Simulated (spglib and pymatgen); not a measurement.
Film: Nb5B6, Cmmm (No. 65), a = 3.1667 Å, b = 22.8910 Å, c = 3.3169 Å, α = β = γ = 90.00°.

Substrate: AlN, P6₃mc (No. 186), a = b = 3.1286 Å, c = 5.0170 Å, α = β = 90.00°, γ = 120.00°; face (100).

### Question
How well do low-index faces of Nb5B6 match AlN (100)? Give a small common cell within about 3 % in length and 1 % in angle.

### Answer
Several could match; the one computed here: lattice matching after Zur and McGill, cells up to 250 Å², about 3 % in length and 1 % in angle, strain as put on the film; geometry alone, chemistry at the interface ignored.

```json
[
 {"film face": "(100)", "film meshes": "none", "substrate meshes": "–", "area (Å²)": "–", "side 1 (Å)": "–", "side 2 (Å)": "–", "angle (°)": "–", "strain 1 (%)": "–", "strain 2 (%)": "–"},
 {"film face": "(010)", "film meshes": "3", "substrate meshes": "2", "area (Å²)": "31.4", "side 1 (Å)": "3.13", "side 2 (Å)": "10.03", "angle (°)": "90.0", "strain 1 (%)": "-1.2", "strain 2 (%)": "+0.8"},
 {"film face": "(001)", "film meshes": "4", "substrate meshes": "9", "area (Å²)": "141.3", "side 1 (Å)": "3.13", "side 2 (Å)": "45.15", "angle (°)": "90.0", "strain 1 (%)": "-1.2", "strain 2 (%)": "-1.4"},
 {"film face": "(110)", "film meshes": "none", "substrate meshes": "–", "area (Å²)": "–", "side 1 (Å)": "–", "side 2 (Å)": "–", "angle (°)": "–", "strain 1 (%)": "–", "strain 2 (%)": "–"}
]
```

AlN: Structure: Materials Project mp-661, relaxed with DFT.

The structure is the DFT-relaxed one (GGA, GGA+U or r2SCAN) of Materials Project entry mp-1102394. By spglib and pymatgen, symprec 0.01 Å.
